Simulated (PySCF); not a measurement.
Gas-phase reaction: B(OH)3 + BH ⇌ B2O + 2 H2O

Method: PySCF energies plus ideal-gas RRHO corrections (1 bar). S°(298 K) at PBE0/def2-TZVP differs from the NASA 1993 table for B2O (+19 J/mol/K); whether the harmonic model or the table's entry is off was not settled. † marks an energy on the PBE0/def2-TZVP geometry and frequencies; other levels use their own. MP2 freezes the core. 6-31G* has spherical d functions here. All species are closed-shell singlets. B3LYP is the form with VWN-RPA correlation. MP2 isn't extrapolated to the basis-set limit; its ΔH°(298 K) is 306.5 kJ in def2-SVP and 269.2 kJ in def2-TZVPP. The harmonic model lacks anharmonicity and excited electronic states, which grow with temperature; levels with a mode under 35 cm⁻¹ are left out. Strong static correlation: B2O. Internal rotation in B(OH)3 is treated as a harmonic vibration of one conformer, which makes the entropy rough. Soft modes under 120 cm⁻¹ make the harmonic entropy rough for B2O.

ΔH° and ΔS° at 298 K: B3LYP/6-31G* 300 kJ, 170 J/K; B3LYP/def2-TZVP† 262 kJ, 182 J/K; BLYP/def2-TZVP† 246 kJ, 182 J/K; HF/6-31G* 287 kJ, 171 J/K; MP2/def2-SVP† 307 kJ, 182 J/K; PBE/def2-TZVP† 267 kJ, 182 J/K.

Problem. With the heat capacities included, give log10 K (1 bar) at 800, 1400, 1600, 2000, 2500 K from B3LYP/6-31G*, B3LYP/def2-TZVP†, BLYP/def2-TZVP†, HF/6-31G*, MP2/def2-SVP†, PBE/def2-TZVP†.

Solution. 
```csv
T (K),B3LYP/6-31G*,B3LYP/def2-TZVP†,BLYP/def2-TZVP†,HF/6-31G*,MP2/def2-SVP†,PBE/def2-TZVP†
800,-10.7,-7.5,-6.6,-9.7,-10.5,-7.9
1400,-2.5,-0.4,0.2,-1.9,-2.1,-0.6
1600,-1.2,0.7,1.2,-0.6,-0.7,0.6
2000,0.7,2.3,2.7,1.2,1.1,2.2
2500,2.1,3.5,3.9,2.5,2.6,3.4
```
